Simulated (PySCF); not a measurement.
Gas-phase reaction: B(CH₃)₃ + 3 C₃H₇ (n-propyl) = B + 3 C₄H₁₀ (isobutane)

Computed with PySCF and rigid-rotor harmonic-oscillator thermochemistry at 1 bar. † marks an energy on the PBE0/def2-TZVP geometry and frequencies; other levels use their own. 6-31G* has spherical d functions here. Open shells (unrestricted): C₃H₇ (n-propyl) (multiplicity 2), B (multiplicity 2, electronic degeneracy 6); the rest are closed-shell singlets. Spin-orbit splitting is ignored; it lowers the true energy and changes the entropy of B. B3LYP is the form with VWN-RPA correlation. No R ln 2 is added for the mirror-image form of C₃H₇ (n-propyl). Methyl groups turn as free rotors in B(CH₃)₃. The harmonic model lacks anharmonicity and excited electronic states, which grow with temperature; levels with a mode under 35 cm⁻¹ are left out. Internal rotation in C₃H₇ (n-propyl), C₄H₁₀ (isobutane) is treated as a harmonic vibration of one conformer, which makes the entropy rough.

ΔH° and ΔS° at 298 K: B3LYP/6-31G* 20 kJ, -147 J/K; B3LYP/def2-TZVP† 52 kJ, -150 J/K; HF/def2-TZVP† 101 kJ, -150 J/K; M06-2X/def2-TZVP† 2 kJ, -150 J/K; PBE/def2-TZVP† 49 kJ, -150 J/K; LDA/def2-TZVP† -3 kJ, -150 J/K.

### Question
With the heat capacities included, give log10 K (1 bar) at 600, 1200, 1400, 2000, 2500 K from B3LYP/6-31G*, B3LYP/def2-TZVP†, HF/def2-TZVP†, M06-2X/def2-TZVP†, PBE/def2-TZVP†, LDA/def2-TZVP†.

### Answer
```json
[
 {"T (K)": "600", "B3LYP/6-31G*": "-9.6", "B3LYP/def2-TZVP†": "-12.5", "HF/def2-TZVP†": "-16.8", "M06-2X/def2-TZVP†": "-8.1", "PBE/def2-TZVP†": "-12.2", "LDA/def2-TZVP†": "-7.7"},
 {"T (K)": "1200", "B3LYP/6-31G*": "-8.8", "B3LYP/def2-TZVP†": "-10.3", "HF/def2-TZVP†": "-12.4", "M06-2X/def2-TZVP†": "-8.1", "PBE/def2-TZVP†": "-10.2", "LDA/def2-TZVP†": "-7.9"},
 {"T (K)": "1400", "B3LYP/6-31G*": "-8.6", "B3LYP/def2-TZVP†": "-10.0", "HF/def2-TZVP†": "-11.8", "M06-2X/def2-TZVP†": "-8.1", "PBE/def2-TZVP†": "-9.8", "LDA/def2-TZVP†": "-7.9"},
 {"T (K)": "2000", "B3LYP/6-31G*": "-8.3", "B3LYP/def2-TZVP†": "-9.3", "HF/def2-TZVP†": "-10.6", "M06-2X/def2-TZVP†": "-8.0", "PBE/def2-TZVP†": "-9.2", "LDA/def2-TZVP†": "-7.8"},
 {"T (K)": "2500", "B3LYP/6-31G*": "-8.1", "B3LYP/def2-TZVP†": "-8.9", "HF/def2-TZVP†": "-9.9", "M06-2X/def2-TZVP†": "-7.8", "PBE/def2-TZVP†": "-8.8", "LDA/def2-TZVP†": "-7.7"}
]
```
